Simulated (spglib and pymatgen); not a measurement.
## LaAlCu4 structure problem

LaAlCu4: orthorhombic, a = 5.2629 Å, b = 8.8600 Å, c = 4.1614 Å, α = 90.00°, β = 90.00°, γ = 90.00°.

Question: Compute d for (-1 3 2) and (-1 3 -2) and their interplanar angle.

Answer: d(-1 3 2) = 1.619 Å, d(-1 3 -2) = 1.619 Å, angle between normals 102.1°; both lie in the zone [-3 -1 0].

Question: Compute d for (-1 0 1) and (321) and their interplanar angle.

Answer: d(-1 0 1) = 3.264 Å, d(321) = 1.519 Å, angle between normals 104.5°; both lie in the zone [-1 2 -1].

Question: Compute d for (210) and (-1 0 2) and their interplanar angle.

Answer: d(210) = 2.523 Å, d(-1 0 2) = 1.935 Å, angle between normals 110.6°; both lie in the zone [2 -4 1].

The structure is the DFT-relaxed one (GGA, GGA+U or r2SCAN) of Materials Project entry mp-1222898. Worked out with spglib and pymatgen to 0.01 Å.
